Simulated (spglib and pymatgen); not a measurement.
Here is the system:

```xyz
30
Lattice="0.0000 7.2365 7.2365 7.2365 0.0000 7.2365 7.2365 7.2365 0.0000" Properties=species:S:1:pos:R:3 pbc="T T T"
Ce     7.2365     7.2365    11.5950
Ce     7.2365     7.2365     2.8779
Ce    11.5950     7.2365     7.2365
Ce     2.8779     7.2365     7.2365
Ce     7.2365    11.5950     7.2365
Ce     7.2365     2.8779     7.2365
Mg     9.7035     9.7035    12.0059
Mg     4.7694     4.7694     2.4671
Mg     4.7694     2.4671     4.7694
Mg     9.7035    12.0059     9.7035
Mg    12.0059    12.0059    12.0059
Mg     2.4671     2.4671     2.4671
Mg     2.4671     4.7694     4.7694
Mg    12.0059     9.7035     9.7035
Mg     5.4916     5.4916     8.9813
Mg     8.9813     8.9813     5.4916
Mg     8.9813     5.4916     8.9813
Mg     5.4916     8.9813     5.4916
Mg     8.9813     8.9813     8.9813
Mg     5.4916     5.4916     5.4916
Mg     5.4916     8.9813     8.9813
Mg     8.9813     5.4916     5.4916
Mg     3.6182     3.6182     0.0000
Mg     3.6182     3.6182     7.2365
Mg     0.0000     3.6182     3.6182
Mg     7.2365     3.6182     3.6182
Mg     3.6182     0.0000     3.6182
Mg     3.6182     7.2365     3.6182
Mg     7.2365     7.2365     7.2365
P      0.0000     0.0000     0.0000
```

What is the symmetry of this crystal? Give space group, standard cell and sites.

Cubic, point group m-3m, Pearson symbol cF120; the primitive cell holds 30 atoms. Sites, in one of the equivalent choices of origin:

Space group Fm-3m (No. 225); a = b = c = 14.4729 Å, α = β = γ = 90.00°

```csv
atom,site,symmetry,x,y,z
Ce,24e,4m.m,0.0000,0.0000,0.1988
Mg,32f,.3m,0.1705,0.1705,0.1705
Mg,32f,.3m,0.3794,0.3794,0.3794
Mg,24d,m.mm,0.0000,0.2500,0.2500
Mg,4b,m-3m,0.5000,0.5000,0.5000
P,4a,m-3m,0.0000,0.0000,0.0000
```

The structure is the DFT-relaxed one (GGA, GGA+U or r2SCAN) of Materials Project entry mp-1192963. By spglib and pymatgen, symprec 0.01 Å.
